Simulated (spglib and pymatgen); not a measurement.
```cif
data_AuTa
_chemical_formula_sum 'Ta1 Au1'
_space_group_name_H-M_alt 'P4/mmm'
_space_group_IT_number 123
_space_group_name_Hall '-P 4 2'
_cell_length_a 2.91364
_cell_length_b 2.91364
_cell_length_c 4.09866
_cell_angle_alpha 90.000
_cell_angle_beta 90.000
_cell_angle_gamma 90.000
loop_
_atom_site_label
_atom_site_type_symbol
_atom_site_symmetry_multiplicity
_atom_site_Wyckoff_symbol
_atom_site_fract_x
_atom_site_fract_y
_atom_site_fract_z
_atom_site_occupancy
Ta1 Ta 1 d 0.50000 0.50000 0.50000 1
Au1 Au 1 a 0.00000 0.00000 0.00000 1
```

Q: What layers does a cut along (110) meet, and what is the surface unit cell?

A: Surface mesh 4.099 Å × 4.121 Å, angle 90.0°, area 16.89 Å². The stacking repeats (up to a lateral shift) every 2.060 Å. Layers (atoms within 0.1 Å grouped), per mesh:

| layer | height (Å) | atoms | gap to next (Å) |
|---|---|---|---|
| 1 | 0.00 | Au Ta | 2.06 |

The structure is the DFT-relaxed one (GGA, GGA+U or r2SCAN) of Materials Project entry mp-1217961. (spglib and pymatgen; tolerance 0.01 Å.)
